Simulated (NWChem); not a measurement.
|  | SMILES | formula | geometry optimised at |
|---|---|---|---|
| A | [SeH][Zn][SeH] | ZnH2Se2 | B3LYP/6-31G* (spherical d) |
| B | C[Si@H](O)CF | C2H7FOSi | PBE-D3(BJ)/def2-SVP |
| C | [NH]=[Cr](=[O])([Cl])[Cl] | CrNHOCl2 | B3LYP/6-31G* (spherical d) |
| D | C#CC1=C[SiH2]O1 | C4H4OSi | PBE0/def2-SVP |

Q: Rank by dipole moment, lowest first, as NWChem gives it at PBE0/cc-pVTZ. Flexible species stand in one conformer each, which need not be the lowest.

A: A (0.78 D), D (1.14 D), B (1.77 D), C (2.43 D)
